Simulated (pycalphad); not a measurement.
CALPHAD calculation (pycalphad, COST 507 light-alloy database (1999)), 1 atm. The data set is of 1999 and partly superseded. Diffusion is slow at the low end, where real alloys seldom reach equilibrium.

Problem. How does the equilibrium phase assembly of Mg-0.1371Li-2.954Al (wt.%) change on cooling from 1050 K to 350 K?

Solution. 
| T (K) | phases above | phases below |
|---|---|---|
| 906.9 | liquid | hcp + liquid |
| 868.1 | hcp + liquid | hcp |
| 463.9 | hcp | ALMG_GAMMA + hcp |
| 462.7 | ALMG_GAMMA + hcp | ALLI + ALMG_GAMMA + hcp |
Changes were sought between steps of 25 K, so a narrower field can be missed.

Database names, with the compositions (at.%) that they take in these runs: ALMG_GAMMA: Mg 59 Al 41; ALLI: Al 51 Li 49.
